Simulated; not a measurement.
# CaSe2 (built on the sites of a database entry of BaO2): following an unstable mode, part 2 of 3

Which phase does CaSe2 (built on the sites of a database entry of BaO2) fall into along its unstable mode, and how much energy does it gain?

DFT PBE+D3(BJ), scalar-relativistic, plane waves, PAW.

So far, highest frequency on the path or at a solved wavevector (cm⁻¹): step 2 (phonons on a q mesh) 263. Also lowest frequency on the path (cm⁻¹): step 2 -58.3.

The structure was built from a prototype and need not be the compound's stable phase.

## (3) The mode frozen in, largest atomic shift 0 Å

The mode followed lies at q = (0, -0.5, 0) with frequency 58.3i cm⁻¹, the softest among the wavevectors solved. At small amplitude the distorted cell has space group no. 15 by a symmetry search on the positions. The undistorted cell that holds it gives the zero of energy on the same k mesh.

System of this step: CaSe2 (built on the sites of a database entry of BaO2). It takes space group I4/mmm (No. 139, tetragonal). Conventional cell: a = 3.904 Å, b = 3.904 Å, c = 9.908 Å, α = 90.00°, β = 90.00°, γ = 90.00°. Nearest to Ca lie 10 Se at 3.02 to 3.73 Å. Se has 1 Se at 2.46 Å and 5 Ca at 3.02 to 3.73 Å nearest. Farther neighbours and most contacts between anions are not listed.

input.yaml

```yaml
crystal:
  lattice:
    - [0.0, 3.9042164378, 0.0]
    - [-1.9521082189, 1.9521082189, 4.9542337987]
    - [7.8084328756, 0.0, 0.0]
  atoms:
    - { symbol: Ca, position: [0.0, 0.0, 0.5] }
    - { symbol: Ca, position: [0.0, 0.0, 0.0] }
    - { symbol: Se, position: [0.6240586513, 0.7518826974, 0.1879706743] }
    - { symbol: Se, position: [0.6240586513, 0.7518826974, 0.6879706743] }
    - { symbol: Se, position: [0.3759413487, 0.2481173026, 0.3120293257] }
    - { symbol: Se, position: [0.3759413487, 0.2481173026, 0.8120293257] }
kpoints:
  mp_grid: { grid: [8, 8, 4] }
hamiltonian:
  xc: pbe
  dispersion: d3bj
scf:
  occupations: { method: gaussian, width: 0.01 }
output:
  forces: true
  stress: true
  eigenvalues: true
```

Started as:

```console
$ dft run input.yaml --threads 4 --pin off --max-ram 7168MiB --backend cpu --events-out ev --progress --plain --runs-dir out
```

Numbers of over 12 decimals in the logs are rounded to 6 here.

Log:

```text
[...]
Crystal: 6 atoms, lattice volume = 151.034 Å³
Basis set: ecut = 420 eV, 2993 PW (Γ), exchange–correlation on 54×80×108 points (8 copies of the dense FFT grid, shifted against one another)
Bands: 51, of which v1, the nominal top of the filled ones, is band 42 counted from 1 (41 counted from 0)
Symmetry: 8 space group operations
[...]
k-points: 78 of 256
[...]
k-point 0: bands = [... 38 lower, 6.5523, 7.0860, 7.0860, 8.1996, 9.0463, 9.7624, 10.0850, 11.4390, ... 4 higher]
  k-point 1: bands = [... 38 lower, 6.4522, 6.8675, 7.2347, 7.9956, 9.3271, 9.9694, 10.1577, 11.6446, ... 4 higher]
  k-point 2: bands = [... 38 lower, 6.5179, 6.5179, 7.5864, 7.5864, 9.7395, 9.7395, 10.8963, 10.8963, ... 4 higher]
  k-point 77: bands = [... 38 lower, 5.9451, 5.9451, 6.9099, 6.9099, 9.4381, 9.4381, 12.1320, 12.1320, ... 4 higher]
[key lines of the parts left out:]
SCF converged after 6 iterations
Free energy (F): -25519.050122 eV
Fermi energy:    8.421953 eV
P = ⅓ Tr σ = 0.0031 GPa (0.031 kbar)
```

It took 18 s on 4 threads of Arm Neoverse N1, shared host; peak memory 0.73 GiB; 69 s of CPU time.

This step gave:

```
pressure                         : 0.003147 GPa
gap on the k-mesh                : 0.1837 eV
energy from the undistorted cell : 0 meV/atom
```

The run ends at a pressure of 0.00 GPa, with forces up to 0.0031 eV/Å.

## (4) The mode frozen in, largest atomic shift 0.14 Å

The atoms are moved along the unstable eigenvector, the largest shift by 0.14 Å, with the cell fixed.

input.yaml, the sections that differ from step 3:

```yaml
crystal:
  lattice:
    - [0.0, 3.9042164378, 0.0]
    - [-1.9521082189, 1.9521082189, 4.9542337987]
    - [7.8084328756, 0.0, 0.0]
  atoms:
    - { symbol: Ca, position: [-0.0035664143, 0.0, 0.5] }
    - { symbol: Ca, position: [0.0035664143, 0.0, 0.0] }
    - { symbol: Se, position: [0.5881999836, 0.7518826974, 0.1879706743] }
    - { symbol: Se, position: [0.6599173191, 0.7518826974, 0.6879706743] }
    - { symbol: Se, position: [0.4118000164, 0.2481173026, 0.3120293257] }
    - { symbol: Se, position: [0.3400826809, 0.2481173026, 0.8120293257] }
# kpoints, hamiltonian, scf, output: as in step 3
```

Log:

```text
[...]
Crystal: 6 atoms, lattice volume = 151.034 Å³
Basis set: ecut = 420 eV, 2993 PW (Γ), exchange–correlation on 54×80×108 points (8 copies of the dense FFT grid, shifted against one another)
Bands: 51, of which v1, the nominal top of the filled ones, is band 42 counted from 1 (41 counted from 0)
Symmetry: 4 space group operations
[...]
k-points: 78 of 256
[...]
k-point 0: bands = [... 38 lower, 6.5000, 7.0104, 7.1256, 8.0083, 9.0766, 9.9373, 10.0912, 11.4878, ... 4 higher]
  k-point 1: bands = [... 38 lower, 6.4358, 6.8060, 7.2350, 7.8723, 9.3545, 9.9875, 10.2549, 11.6388, ... 4 higher]
  k-point 2: bands = [... 38 lower, 6.4776, 6.4776, 7.5380, 7.5380, 9.7581, 9.7581, 10.9109, 10.9109, ... 4 higher]
  k-point 77: bands = [... 38 lower, 5.9661, 5.9661, 6.8679, 6.8679, 9.3797, 9.3797, 12.0970, 12.0970, ... 4 higher]
[key lines of the parts left out:]
SCF converged after 6 iterations
Free energy (F): -25519.071960 eV
Fermi energy:    8.308294 eV
P = ⅓ Tr σ = 0.0925 GPa (0.925 kbar)
```

Wall time 19 s (4 threads); peak memory 0.73 GiB.

This step gave:

```
pressure                         : 0.09246 GPa
gap on the k-mesh                : 0.2763 eV
energy from the undistorted cell : -3.64 meV/atom
```

The energy, extrapolated to zero smearing, is -3.64 meV/atom against the undistorted cell.

The run ends at a pressure of 0.09 GPa, with forces up to 0.098 eV/Å.

## (5) Energy along the mode, all amplitudes (two of the runs are shown above)

An imaginary frequency means negative curvature, so the energy should fall and then rise again as anharmonic terms take over.

This step gave:

* depth at the lowest point sampled: 3.64 meV/atom
* largest atomic shift at that point: 0.14 Å

Table of energy from the parent by largest atomic shift:

| largest atomic shift (Å) | energy from the parent (meV/atom) |
| --- | --- |
| 0.000 | 0 |
| 0.040 | -0.52 |
| 0.080 | -1.81 |
| 0.140 | -3.64 |
| 0.220 | -1.21 |
| 0.320 | 19.0 |

Displacement at unit largest shift by atom:

```csv
atom,x (Å),y (Å),z (Å),size
Ca1,0.00,-0.10,0.00,0.10
Ca2,0.00,0.10,0.00,0.10
Se3,0.00,-1.00,0.00,1.00
Se4,0.00,1.00,0.00,1.00
Se5,0.00,1.00,0.00,1.00
Se6,0.00,-1.00,0.00,1.00
```

The lowest of the steps tried is at 0.14 Å, 3.64 meV/atom below the parent; the bottom of the well need not coincide with a step.

## (6) Relaxation from the frozen mode

Starting from the lowest point found, all atoms and the cell are let go, so that strain and other modes of the same symmetry can join in.

input.yaml, as its differences from that of step 4:

```diff
@@ -23 +23,6 @@
   eigenvalues: true
+relax:
+  adjacent_minimum: "off"
+  f_tol: 0.002
+  max_steps: 120
+  cell: { stress_tol: 0.03 }
```

Log:

```text
[...]
Crystal: 6 atoms, lattice volume = 151.034 Å³
Basis set: ecut = 420 eV, 2993 PW (Γ), exchange–correlation on 54×80×108 points (8 copies of the dense FFT grid, shifted against one another)
Bands: 51, of which v1, the nominal top of the filled ones, is band 42 counted from 1 (41 counted from 0)
Symmetry: 4 space group operations
[...]
k-points: 78 of 256
[...]
SCF iter   1: F=—  HF=-25519.073772 eV  |F-HF|=—  |Δ(HF+E_count)|=         —  Δρ=2.45e-3  dr2=1.42e-2  ethr=1.77e-3  ⟨swp⟩=8.3  Hψ=17508  notcnv=0  defer=2
[...]
SCF iter   6: F=-25519.071960 eV  HF=-25519.071960 eV  |F-HF|=1.03e-7  |Δ(HF+E_count)|=   2.79e-6  Δρ=7.46e-6  dr2=6.33e-8  ethr=1.19e-10  ⟨swp⟩=8.0  Hψ=19373  notcnv=0
SCF 1 converged in 6 iterations: F = -25519.071960 eV  dr2 = 6.33e-8
[...]
relax step   1: F+E_penalty+E_count = -25519.07196011 eV  Δ(F+E_penalty+E_count) = +0.000e0 eV  max|allowed force component| = 9.401e-2 eV/Å  Δτ_max = 0.0000 Å  P = +0.092 GPa  Ω = 151.034 Å³  (6 SCF iters, dr2 threshold 1.00e-7 eV, accepted)
Crystal: 6 atoms, lattice volume = 151.731 Å³
Basis set: ecut = 420 eV, 2989 PW (Γ), exchange–correlation on 54×80×108 points (8 copies of the dense FFT grid, shifted against one another)
[...]
SCF iter   6: F=-25519.084552 eV  HF=-25519.084552 eV  |F-HF|=5.01e-8  |Δ(HF+E_count)|=   8.80e-7  Δρ=6.12e-6  dr2=5.63e-8  ethr=7.14e-10  ⟨swp⟩=6.4  Hψ=17472  notcnv=0
SCF 2 converged in 6 iterations: F = -25519.084552 eV  dr2 = 5.63e-8
[...]
relax step   2: F+E_penalty+E_count = -25519.08455247 eV  Δ(F+E_penalty+E_count) = -1.259e-2 eV  max|allowed force component| = 8.574e-2 eV/Å  Δτ_max = 0.0184 Å  P = -0.219 GPa  Ω = 151.731 Å³  energy of the carried Pulay correction = -3.352e-5 eV  (6 SCF iters, dr2 threshold 6.00e-7 eV, accepted)
Crystal: 6 atoms, lattice volume = 151.374 Å³
Basis set: ecut = 420 eV, 2983 PW (Γ), exchange–correlation on 54×80×108 points (8 copies of the dense FFT grid, shifted against one another)
[...]
SCF iter   6: F=-25519.103548 eV  HF=-25519.103548 eV  |F-HF|=1.46e-9  |Δ(HF+E_count)|=   1.84e-7  Δρ=1.14e-5  dr2=1.86e-7  ethr=5.47e-10  ⟨swp⟩=7.4  Hψ=21118  notcnv=0
SCF 3 converged in 6 iterations: F = -25519.103548 eV  dr2 = 1.86e-7
relax step   3: F+E_penalty+E_count = -25519.10354775 eV  Δ(F+E_penalty+E_count) = -1.900e-2 eV  max|allowed force component| = 9.398e-2 eV/Å  Δτ_max = 0.0455 Å  P = -0.088 GPa  Ω = 151.374 Å³  energy of the carried Pulay correction = -1.639e-5 eV  (6 SCF iters, dr2 threshold 4.59e-7 eV, accepted)
[... from here on, the SCF cycles and remarks between the steps are left out ...]
relax step   4: F+E_penalty+E_count = -25519.15071567 eV  Δ(F+E_penalty+E_count) = -4.717e-2 eV  max|allowed force component| = 1.926e-1 eV/Å  Δτ_max = 0.0714 Å  P = +0.026 GPa  Ω = 150.904 Å³  energy of the carried Pulay correction = +6.247e-6 eV  (7 SCF iters, dr2 threshold 5.52e-7 eV, accepted)
relax step   5: F+E_penalty+E_count = -25519.22955525 eV  Δ(F+E_penalty+E_count) = -7.884e-2 eV  max|allowed force component| = 3.266e-1 eV/Å  Δτ_max = 0.1047 Å  P = +0.339 GPa  Ω = 149.736 Å³  energy of the carried Pulay correction = +6.281e-5 eV  (7 SCF iters, dr2 threshold 6.00e-7 eV, accepted)
relax step   6: F+E_penalty+E_count = -25519.24244193 eV  Δ(F+E_penalty+E_count) = -1.289e-2 eV  max|allowed force component| = 2.314e-1 eV/Å  Δτ_max = 0.1831 Å  P = +0.802 GPa  Ω = 147.491 Å³  energy of the carried Pulay correction = +1.728e-4 eV  (7 SCF iters, dr2 threshold 6.00e-7 eV, accepted)
relax step   7: F+E_penalty+E_count = -25519.42506886 eV  Δ(F+E_penalty+E_count) = -1.826e-1 eV  max|allowed force component| = 4.292e-1 eV/Å  Δτ_max = 0.1524 Å  P = -0.751 GPa  Ω = 148.082 Å³  energy of the carried Pulay correction = +1.437e-4 eV  (8 SCF iters, dr2 threshold 6.00e-7 eV, accepted)
relax step   8: F+E_penalty+E_count = -25519.44662543 eV  Δ(F+E_penalty+E_count) = -2.156e-2 eV  max|allowed force component| = 9.305e-1 eV/Å  Δτ_max = 0.1778 Å  P = +2.370 GPa  Ω = 145.885 Å³  energy of the carried Pulay correction = +2.525e-4 eV  (7 SCF iters, dr2 threshold 6.00e-7 eV, accepted)
relax step   9: F+E_penalty+E_count = -25519.57135130 eV  Δ(F+E_penalty+E_count) = -1.247e-1 eV  max|allowed force component| = 2.968e-1 eV/Å  Δτ_max = 0.1944 Å  P = -0.722 GPa  Ω = 147.998 Å³  energy of the carried Pulay correction = +1.478e-4 eV  (7 SCF iters, dr2 threshold 6.00e-7 eV, accepted)
relax step  10: F+E_penalty+E_count = -25519.65107487 eV  Δ(F+E_penalty+E_count) = -7.972e-2 eV  max|allowed force component| = 1.411e-1 eV/Å  Δτ_max = 0.1334 Å  P = -0.385 GPa  Ω = 149.706 Å³  energy of the carried Pulay correction = +6.429e-5 eV  (7 SCF iters, dr2 threshold 6.00e-7 eV, accepted)
relax step  11: F+E_penalty+E_count = -25519.67511113 eV  Δ(F+E_penalty+E_count) = -2.404e-2 eV  max|allowed force component| = 1.136e-1 eV/Å  Δτ_max = 0.0586 Å  P = +0.295 GPa  Ω = 147.712 Å³  energy of the carried Pulay correction = +1.619e-4 eV  (6 SCF iters, dr2 threshold 6.00e-7 eV, accepted)
relax step  12: F+E_penalty+E_count = -25519.68079287 eV  Δ(F+E_penalty+E_count) = -5.682e-3 eV  max|allowed force component| = 3.176e-2 eV/Å  Δτ_max = 0.0261 Å  P = +0.040 GPa  Ω = 148.709 Å³  energy of the carried Pulay correction = +1.129e-4 eV  (6 SCF iters, dr2 threshold 6.00e-7 eV, accepted)
relax step  13: F+E_penalty+E_count = -25519.68234166 eV  Δ(F+E_penalty+E_count) = -1.549e-3 eV  max|allowed force component| = 1.905e-2 eV/Å  Δτ_max = 0.0107 Å  P = +0.017 GPa  Ω = 148.905 Å³  energy of the carried Pulay correction = +1.033e-4 eV  (5 SCF iters, dr2 threshold 2.49e-7 eV, accepted)
relax step  14: F+E_penalty+E_count = -25519.68207103 eV  Δ(F+E_penalty+E_count) = +2.706e-4 eV  max|allowed force component| = 3.120e-2 eV/Å  Δτ_max = 0.0092 Å  P = +0.112 GPa  Ω = 148.651 Å³  energy of the carried Pulay correction = +1.158e-4 eV  (6 SCF iters, dr2 threshold 5.18e-8 eV, rejected (line search))
relax step  15: F+E_penalty+E_count = -25519.68265409 eV  Δ(F+E_penalty+E_count) = -3.124e-4 eV  max|allowed force component| = 1.227e-3 eV/Å  Δτ_max = 0.0028 Å  P = -0.001 GPa  Ω = 148.871 Å³  energy of the carried Pulay correction = +1.050e-4 eV  (8 SCF iters, accepted)
relax step  16: F+E_penalty+E_count = -25519.68272536 eV  Δ(F+E_penalty+E_count) = -7.127e-5 eV  max|allowed force component| = 1.562e-3 eV/Å  Δτ_max = 0.0028 Å  P = +0.001 GPa  Ω = 148.916 Å³  energy of the carried Pulay correction = +1.028e-4 eV  (6 SCF iters, dr2 threshold 4.70e-9 eV, accepted)
relax step  17: F+E_penalty+E_count = -25519.68499796 eV  Δ(F+E_penalty+E_count) = -2.273e-3 eV  max|allowed force component| = 1.918e-3 eV/Å  Δτ_max = 0.0000 Å  P = +0.038 GPa  Ω = 148.916 Å³  stress off target by 9.50e-2 GPa  SCF on the basis re-selected at this cell (its energy is not comparable with the rows above)  (8 SCF iters)
relax step  18: F+E_penalty+E_count = -25519.68510647 eV  Δ(F+E_penalty+E_count) = -1.085e-4 eV  max|allowed force component| = 2.703e-3 eV/Å  Δτ_max = 0.0023 Å  P = +0.006 GPa  Ω = 149.065 Å³  energy of the carried Pulay correction = -7.924e-6 eV  (5 SCF iters, dr2 threshold 2.25e-8 eV, accepted)
relax step  19: F+E_penalty+E_count = -25519.68512304 eV  Δ(F+E_penalty+E_count) = -1.657e-5 eV  max|allowed force component| = 5.437e-3 eV/Å  Δτ_max = 0.0022 Å  P = +0.011 GPa  Ω = 149.078 Å³  energy of the carried Pulay correction = -8.779e-6 eV  (6 SCF iters, dr2 threshold 3.99e-9 eV, accepted)
relax step  20: F+E_penalty+E_count = -25519.68512982 eV  Δ(F+E_penalty+E_count) = -6.778e-6 eV  max|allowed force component| = 3.274e-3 eV/Å  Δτ_max = 0.0018 Å  P = -0.005 GPa  Ω = 149.125 Å³  energy of the carried Pulay correction = -1.104e-5 eV  (5 SCF iters, dr2 threshold 1.85e-9 eV, accepted)
relax step  21: F+E_penalty+E_count = -25519.68513786 eV  Δ(F+E_penalty+E_count) = -8.038e-6 eV  max|allowed force component| = 7.093e-4 eV/Å  Δτ_max = 0.0006 Å  P = -0.000 GPa  Ω = 149.100 Å³  energy of the carried Pulay correction = -9.765e-6 eV  (6 SCF iters, dr2 threshold 6.70e-10 eV, accepted)
[...]
SCF iter   5: F=-25519.685148 eV  HF=-25519.685148 eV  |F-HF|=2.91e-11  |Δ(HF+E_count)|=   1.40e-9  Δρ=8.25e-8  dr2=1.37e-11  ethr=1.00e-12  ⟨swp⟩=5.0  Hψ=17396  notcnv=0
SCF 22 converged in 5 iterations: F = -25519.685148 eV  dr2 = 1.37e-11
relax step  22: F+E_penalty+E_count = -25519.68514826 eV  Δ(F+E_penalty+E_count) = -1.040e-5 eV  max|allowed force component| = 7.165e-4 eV/Å  Δτ_max = 0.0000 Å  P = -0.000 GPa  Ω = 149.100 Å³  stress off target by 2.34e-3 GPa  SCF on the basis re-selected at this cell (its energy is not comparable with the rows above)  (5 SCF iters)
[...]
SCF converged after 5 iterations
Free energy (F): -25519.685148 eV
[...]
Internal energy: -25519.685148 eV  (E = F + TS)
E sigma→0 (E₀):  -25519.685148 eV
Fermi energy:    8.162823 eV
[...]
--- Forces (eV/Å), atoms counted from 1 ---
  atom   1  Ca     0.00000000     0.00034495     0.00000000
  atom   2  Ca    -0.00000000    -0.00034495    -0.00000000
  atom   3  Se     0.00071647     0.00024186    -0.00062421
  atom   4  Se     0.00071647    -0.00024186    -0.00062421
  atom   5  Se    -0.00071647    -0.00024186     0.00062421
  atom   6  Se    -0.00071647     0.00024186     0.00062421
  max |Σ_I F_I| component: 0.00e0 eV/Å
--- Stress (GPa, compression-positive) ---
        0.000781      -0.000000       0.000665
       -0.000000       0.000311      -0.000000
        0.000665      -0.000000      -0.002200
  P = ⅓ Tr σ = -0.0004 GPa (-0.004 kbar)
--- Band table (eV; the first three rows and the last of 78) ---
  k-point 0: bands = [... 38 lower, 6.4122, 6.7292, 7.0771, 7.9486, 10.8430, 11.1770, 11.1779, 11.2036, ... 5 higher]
  k-point 1: bands = [... 38 lower, 6.6451, 6.7674, 7.0334, 7.7063, 10.5021, 10.8469, 11.1975, 11.6874, ... 5 higher]
  k-point 2: bands = [... 38 lower, 6.8519, 6.8519, 7.1960, 7.1960, 10.4370, 10.4370, 11.4680, 11.4680, ... 5 higher]
  k-point 77: bands = [... 38 lower, 6.4195, 6.4195, 7.3051, 7.3051, 10.7303, 10.7303, 12.1825, 12.1825, ... 5 higher]
--- Relaxed structure (20 steps of the walk, 19 accepted, 2 SCFs on fresh bases) ---
  F+E_penalty+E_count = -25519.68514826 eV   max|allowed force component| = 7.165e-4 eV/Å   (the final SCF, on the basis selected at the relaxed cell)
  cell:  # Å, volume = 149.1000 Å³
    - [0, 4.473560, 0]
    - [-2.223009, 2.236780, 4.111563]
    - [8.244215, 0, -0.255259]
  atoms:
    - { symbol: Ca, position: [-0.120741, 6.938893903907228e-18, 0.500000] }
    - { symbol: Ca, position: [0.120741, 0, 4.2110972793279097e-19] }
    - { symbol: Se, position: [0.540805, 0.689451, 0.213203] }
    - { symbol: Se, position: [0.769743, 0.689451, 0.713203] }
    - { symbol: Se, position: [0.459195, 0.310549, 0.286797] }
    - { symbol: Se, position: [0.230257, 0.310549, 0.786797] }
```

Wall time 7.8 min (4 threads); peak memory 0.78 GiB.

Relaxation path:

```
step  energy less that of the first step (eV)  largest force component (eV/Å)  pressure (GPa)  volume (Å³)
   1                                   0.0000                          0.0940            0.09       151.03
   2                                  -0.0126                          0.0857           -0.22       151.73
   3                                  -0.0316                          0.0940           -0.09       151.37
   4                                  -0.0788                          0.1926            0.03       150.90
   5                                  -0.1576                          0.3266            0.34       149.74
   6                                  -0.1705                          0.2314            0.80       147.49
   7                                  -0.3531                          0.4292           -0.75       148.08
   8                                  -0.3747                          0.9305            2.37       145.89
   9                                  -0.4994                          0.2968           -0.72       148.00
  10                                  -0.5791                          0.1411           -0.38       149.71
  11                                  -0.6032                          0.1136            0.30       147.71
  12                                  -0.6088                          0.0318            0.04       148.71
  13                                  -0.6104                          0.0191            0.02       148.91
  14                                  -0.6101                          0.0312            0.11       148.65
  15                                  -0.6107                          0.0012            0.00       148.87
  16                                  -0.6108                          0.0016            0.00       148.92
 17*                                  -0.6130                          0.0019            0.04       148.92
  18                                  -0.6131                          0.0027            0.01       149.06
  19                                  -0.6132                          0.0054            0.01       149.08
  20                                  -0.6132                          0.0033            0.00       149.13
  21                                  -0.6132                          0.0007            0.00       149.10
 22*                                  -0.6132                          0.0007            0.00       149.10
```

Relaxation steps marked * repeat the geometry before them on a plane-wave basis chosen anew for their cell, so energy and pressure can jump there. Relaxation step 14 was tried and not accepted.

The run keeps the 4 symmetry operations that it works with, so distortions that break them were not tested.

```csv
cell as run,before,after,change
a (Å),3.904,4.474,+14.6 %
b (Å),5.671,5.182,-8.6 %
c (Å),7.808,8.248,+5.6 %
α (°),110.13,116.96,+6.2 %
γ (°),69.87,64.43,-7.8 %
volume (Å³/atom),25.17,24.85,-1.3 %
```

The atoms that moved most (Å, as changes of fractional coordinates times the final cell):

```csv
atom,dx,dy,dz,length
Se4,0.347,0.352,-0.263,0.560
Se6,-0.347,-0.352,0.263,0.560
Se3,0.347,-0.352,-0.263,0.560
Se5,-0.347,0.352,0.263,0.560
Ca1,0.000,-0.524,0.000,0.524
Ca2,0.000,0.524,0.000,0.524
```

The relaxed structure:

```cif
data_structure
_symmetry_space_group_name_H-M 'P 1'
_symmetry_Int_Tables_number 1
_cell_length_a 4.4736
_cell_length_b 5.1817
_cell_length_c 8.2482
_cell_angle_alpha 116.960
_cell_angle_beta 90.000
_cell_angle_gamma 64.426
_cell_volume 149.10
loop_
_atom_site_label
_atom_site_type_symbol
_atom_site_fract_x
_atom_site_fract_y
_atom_site_fract_z
_atom_site_occupancy
Ca1 Ca 0.87926 0.00000 0.50000 1
Ca2 Ca 0.12074 0.00000 0.00000 1
Se3 Se 0.54081 0.68945 0.21320 1
Se4 Se 0.76974 0.68945 0.71320 1
Se5 Se 0.45919 0.31055 0.28680 1
Se6 Se 0.23026 0.31055 0.78680 1
```

This step gave:

| Property | Result |
| --- | --- |
| pressure | -3.69e-4 GPa |
| gap on the k-mesh | 0.4285 eV |
| volume per atom | 24.85 Å³ |

The distorted start has space group C2/c; the relaxation ends in C2/c.

[end of part 2 of 3]

[Logs are printed without paths, hosts, clocks, repeated set-up lines and the standing remarks that a program may print on its own settings, such as how far it seeks lower states.]

[Hosts, paths, dates, database ids (printed as entryN), source tags and the programs' standing remarks are cut or masked in the printed files.]
